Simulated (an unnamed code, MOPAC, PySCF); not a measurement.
Constitutional and geometric isomers with formula CH7B2N. Gas-phase values, no solvent. One relaxed conformer stands for each flexible species; it need not be the lowest. Strings in code marks are SMILES.

Quantity: electronic energy of isomers of CH7B2N relative to `BNBC` (B–N–B–C torsion 180°), in kcal/mol. Semi-empirical values (MOPAC) are differences of heats of formation.

Level 1: BP86/6-31G* // B3LYP-D3(BJ)/def2-TZVP (PySCF)
Level 2: PBE/6-31G* // B3LYP-D3(BJ)/def2-TZVP (PySCF)
Level 3: HF/cc-pVTZ // B3LYP-D3(BJ)/def2-TZVP (unnamed code)
Level 4: PM3 // B3LYP-D3(BJ)/def2-TZVP (MOPAC)

```
species                       level 1  level 2  level 3  level 4
----------------------------  -------  -------  -------  -------
`BN(B)C`                         16.9      ___      ___     24.2
`CBBN` (C–B–B–N torsion 93°)     32.4     32.1     34.1     15.2
`BC(B)N`                         75.2     74.7     79.4     77.1
`BBNC`                            ___     46.6      ___      ___
`BB(C)N`                         35.1     34.6     35.3     23.1
```

Problem. Some entries are withheld; supply them.

Solution. 
- `BN(B)C`, level 2: 17.2
- `BN(B)C`, level 3: 20.2
- `BBNC`, level 1: 46.8
- `BBNC`, level 3: 50.7
- `BBNC`, level 4: 38.0
